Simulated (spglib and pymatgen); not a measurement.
Simulated powder pattern, Co Kα, λ = 1.79026 Å (kinematic, ideal powder, no thermal factors, no anomalous dispersion; the 14 strongest lines at most, above 1 %, up to 2θ = 90°):

```tsv
2θ (°)	I/Imax (%)
15.88	15
32.08	100
37.22	36
40.70	8.9
48.98	2.9
53.65	37
56.32	1.6
63.90	37
67.10	11
69.46	7.1
75.58	4.1
79.31	5.2
81.53	5.2
88.13	14
```

### Question
Pick the candidate that matches the pattern.
(A) SiO2, I-43m (No. 217), a = b = c = 8.9170 Å, α = β = γ = 90.00°
(B) Cs2Sb, Pnma (No. 62), a = 16.3429 Å, b = 6.4420 Å, c = 11.2824 Å, α = β = γ = 90.00°
(C) Sb2O3, Fd-3m, origin choice 1 (No. 227), a = b = c = 11.2208 Å, α = β = γ = 90.00°
(D) Sb7Mo3, Im-3m (No. 229), a = b = c = 9.6208 Å, α = β = γ = 90.00°

### Answer
C, Sb2O3, Fd-3m, origin choice 1 (No. 227), a = b = c = 11.2208 Å, α = β = γ = 90.00°

Other candidates: Sb7Mo3, DFT-relaxed, Materials Project mp-1521; SiO2, DFT-relaxed, Materials Project mp-1188220; Cs2Sb, DFT-relaxed, Materials Project mp-1191118.

The structure is the DFT-relaxed one (GGA, GGA+U or r2SCAN) of Materials Project entry mp-1999. By spglib and pymatgen, symprec 0.01 Å.
